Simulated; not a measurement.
# S on Cu(100): change of the work function, part 4 of 4

Wanted: Δφ(θ) for S/Cu(100), starting from the hollow site.

Plane-wave DFT, PBE, built-in PAW (set soft_1); PAW set soft_1.

So far, work function, upper face (eV): step 2 (the clean slab) 4.57; step 3 (37 atoms, coverage 0.111 ML, cell 3x3) 4.87; step 4 (17 atoms, coverage 0.25 ML, cell 2x2) 5.13.

## (5) The covered slab, k-mesh 6×6×1, coverage 0.5 ML (continued)

Step by step:

| step | energy less that of the first step (eV) | largest force component (eV/Å) |
| --- | --- | --- |
| 1 | 0.0000 | 1.9166 |
| 2 | -0.4074 | 1.1864 |
| 3 | -0.6117 | 0.2520 |
| 4 | -0.6199 | 0.0196 |

The run keeps the 16 symmetry operations that it works with, so distortions that break them were not tested.

The atoms that moved most (Å):

| atom | dx | dy | dz | length |
| --- | --- | --- | --- | --- |
| S18 | 0.000 | 0.000 | -0.204 | 0.204 |
| S17 | 0.000 | 0.000 | -0.204 | 0.204 |
| Cu16 | 0.000 | 0.000 | 0.072 | 0.072 |
| Cu4 | 0.000 | 0.000 | 0.072 | 0.072 |
| Cu8 | 0.000 | 0.000 | 0.072 | 0.072 |
| Cu12 | 0.000 | 0.000 | 0.072 | 0.072 |
| Cu7 | 0.000 | 0.000 | -0.026 | 0.026 |
| Cu11 | 0.000 | 0.000 | -0.026 | 0.026 |

Final coordinates:

```
Cu S
1.0
     5.10531    0.00000    0.00000
     0.00000    5.10531    0.00000
     0.00000    0.00000   25.05912
Cu S
16 2
Direct
  0.25000 0.25000 0.35915
  0.00000 0.00000 0.43118
  0.25000 0.25000 0.50444
  0.00000 0.00000 0.57814
  0.25000 0.75000 0.35915
  0.00000 0.50000 0.43118
  0.25000 0.75000 0.50337
  0.00000 0.50000 0.57814
  0.75000 0.25000 0.35915
  0.50000 0.00000 0.43118
  0.75000 0.25000 0.50337
  0.50000 0.00000 0.57814
  0.75000 0.75000 0.35915
  0.50000 0.50000 0.43118
  0.75000 0.75000 0.50444
  0.50000 0.50000 0.57814
  0.25000 0.25000 0.63273
  0.75000 0.75000 0.63273
```

The relaxation took 4 steps and lowered the energy by 0.62 eV; the largest force on the free atoms ends at 0.020 eV/Å.

The covered face has 5.61 eV, +1.04 eV against the clean one; the bare back face has moved by -0.03 eV, a measure of how thin the slab is.

## (6) The covered slab, k-mesh 12×12×1, coverage 1 ML

System of this step: Cu4S (S/Cu(100)). The cell holds 5 atoms: 4 Cu and 1 S. Its edges and angles: a = 2.553 Å, b = 2.553 Å, c = 25.059 Å, α = 90.0°, β = 90.0°, γ = 90.0°. Vacuum lies along c.

Another coverage, to see how the dipoles act on each other as their distance changes.

input.yaml

```yaml
crystal:
  lattice:
    - [2.5526554801, 0.0, 0.0]
    - [0.0, 2.5526554801, 0.0]
    - [0.0, 0.0, 25.0591172588]
  atoms:
    - { symbol: Cu, position: [0.5, 0.5, 0.3591507198] }
    - { symbol: Cu, position: [0.0, 0.0, 0.4311803919] }
    - { symbol: Cu, position: [0.5, 0.5, 0.5044216815] }
    - { symbol: Cu, position: [0.0, 0.0, 0.5752661655] }
    - { symbol: S, position: [0.5, 0.5, 0.6408492802] }
kpoints:
  mp_grid: { grid: [12, 12, 1] }
hamiltonian:
  xc: pbe
  pseudopotentials: { kind: paw, paw: { folder: soft_1 } }
scf:
  occupations: { method: fermi_dirac, width: 0.1 }
  convergence: { dr2_threshold: 1.0e-08 }
efield:
  axis: 3
  dipole_correction: true
  ramp_position: 0.97
  ramp_width: 0.06
relax:
  f_tol: 0.02
  max_steps: 60
  constraints: [{ sites: [0, 1] }]
output:
  write_potential: true
  write_density: true
  volumetric_format: npy
```

Command:

```console
> dft run input.yaml --threads 4 --pin off --max-ram 16384MiB --backend cpu --events-out ev --progress --plain --runs-dir out
```

Numbers of over 12 decimals in the logs are rounded to 6 here.

The program printed:

```text
[...]
Crystal: 5 atoms, lattice volume = 163.286 Å³
Basis set: ecut = 420 eV, 3207 PW (Γ), exchange–correlation on 36×36×360 points (8 copies of the dense FFT grid, shifted against one another)
Bands: 50, of which v1, the nominal top of the filled ones, is band 41 counted from 1 (40 counted from 0)
Symmetry: 8 space group operations
[...]
--- Relaxed structure (4 steps of the walk, 4 accepted, 0 SCFs on fresh bases) ---
  F+E_penalty+E_count = -27401.54185778 eV   max|allowed force component| = 6.852e-3 eV/Å
  atoms:
    - { symbol: Cu, position: [0.5, 0.5, 0.359151] }
    - { symbol: Cu, position: [0.0, 0.0, 0.4311803919] }
    - { symbol: Cu, position: [0.5, 0.5, 0.504509] }
    - { symbol: Cu, position: [0, 0.0, 0.578520] }
    - { symbol: S, position: [0.5, 0.5, 0.654895] }
[key lines of the parts left out:]
SCF converged after 10 iterations
Free energy (F): -27401.541858 eV
Fermi energy:    2.769960 eV
Dipole field:    D = -0.019341 V/Å  (p = -0.017453 e·Å, saw-weighted, corrected)
Work function:   Φ+ = 5.0033 eV   Φ− = 4.5187 eV
```

Run time: 35 s. Hardware: 4 threads of Arm Neoverse V1, shared host; peak memory 0.54 GiB; 2.2 min of CPU time.

The steps of the relaxation:

| step | energy less that of the first step (eV) | largest force component (eV/Å) |
| --- | --- | --- |
| 1 | 0.0000 | 0.9726 |
| 2 | -0.0681 | 0.6646 |
| 3 | -0.1327 | 0.0793 |
| 4 | -0.1343 | 0.0069 |

The run keeps the 8 symmetry operations that it works with, so distortions that break them were not tested.

The atoms that moved most (Å):

| atom | dx | dy | dz | length |
| --- | --- | --- | --- | --- |
| S5 | 0.000 | 0.000 | 0.352 | 0.352 |
| Cu4 | 0.000 | 0.000 | 0.082 | 0.082 |

The relaxed structure:

```xyz
5
Lattice="2.5527 0.0000 0.0000 0.0000 2.5527 0.0000 0.0000 0.0000 25.0591" Properties=species:S:1:pos:R:3
Cu    1.2763    1.2763    9.0000
Cu    0.0000    0.0000   10.8050
Cu    1.2763    1.2763   12.6426
Cu    0.0000    0.0000   14.4972
S     1.2763    1.2763   16.4111
```

Running mean over 1.805 Å of the planar mean; the ramp of the sawtooth is left out. Electron's electrostatic potential energy less the Fermi level against z:

| z (Å) | electron's electrostatic potential energy less the Fermi level (eV) |
| --- | --- |
| 4 | 4.52 |
| 5 | 4.52 |
| 6 | 4.48 |
| 7 | 4.05 |
| 8 | -1.81 |
| 9 | -9.23 |
| 10 | -9.67 |
| 11 | -9.67 |
| 12 | -9.41 |
| 13 | -9.42 |
| 14 | -9.48 |
| 15 | -9.41 |
| 16 | -8.31 |
| 17 | -5.12 |
| 18 | 3.62 |
| 19 | 4.95 |
| 20 | 5.00 |
| 21 | 5.00 |

The relaxation took 4 steps and lowered the energy by 0.13 eV; the largest force on the free atoms ends at 0.0069 eV/Å.

The covered face has 5.00 eV, +0.43 eV against the clean one; the bare back face has moved by -0.06 eV, a measure of how thin the slab is.

## (7) Work function against coverage

This step: plane-wave DFT, PBE, built-in PAW (set soft_1); work function against coverage; PAW set soft_1.

The runs are now put side by side.

This step gave:

- work function of the clean face: 4.570 eV
- largest change of the work function: 1.039 eV

The work function of the covered face by coverage:

| coverage (adsorbates/nm²) | work function of the covered face (eV) |
| --- | --- |
| 0.00 | 4.57 |
| 1.71 | 4.87 |
| 3.84 | 5.13 |
| 7.67 | 5.61 |
| 15.35 | 5.00 |

The dipole per adsorbate comes from the change of the cell's dipole. Coverage, by row:

| coverage (1/nm²) | coverage (ML) | work function (eV) | change (eV) | dipole per adsorbate, positive end outwards (debye) | mean height of the added atoms over the highest substrate atom (Å) |
| --- | --- | --- | --- | --- | --- |
| 1.705 | 0.1111 | 4.866 | 0.2962 | -0.488 | 1.34 |
| 3.837 | 0.25 | 5.134 | 0.5638 | -0.432 | 1.355 |
| 7.673 | 0.5 | 5.609 | 1.039 | -0.371 | 1.368 |
| 15.35 | 1 | 5.003 | 0.4331 | -0.086 | 1.914 |

## (8) Summary of results

| Quantity | Value |
| --- | --- |
| work function of the clean face | 4.57 eV |
| work function at 0.11 ML | 4.87 eV |
| work function at 0.25 ML | 5.13 eV |
| work function at 0.5 ML | 5.61 eV |
| work function at 1 ML | 5.00 eV |
| dipole per adsorbate at 0.11 ML, positive end outwards | -0.49 D |

In words: S raises the work function of Cu(100) at the lowest coverage, by 0.30 eV: the adsorbate layer has its negative end outwards. The dipole per adsorbate falls from 0.49 to 0.09 D as the layer fills. Neighbouring dipoles depolarise each other, and heights and bonding change with coverage too. At the highest coverage the adsorbates are pressed to about 2.6 Å, closer than unbonded atoms of this kind usually come, so a real layer may not reach it. The slab has 4 layers, at the tabulated experimental lattice constant, one starting site was run, and quantum-size effects of a slab this thin can reach one or two tenths of an eV.

[Logs are printed without paths, hosts, clocks, repeated set-up lines and the standing remarks that a program may print on its own settings, such as how far it seeks lower states.]

[Hosts, paths, dates, database ids (printed as entryN), source tags and the programs' standing remarks are cut or masked in the printed files.]

[Maps of the electrostatic potential energy from the program leave out the sawtooth potential of an applied field or a dipole correction, so their vacuum need not be flat; planar profiles and work functions include it.]
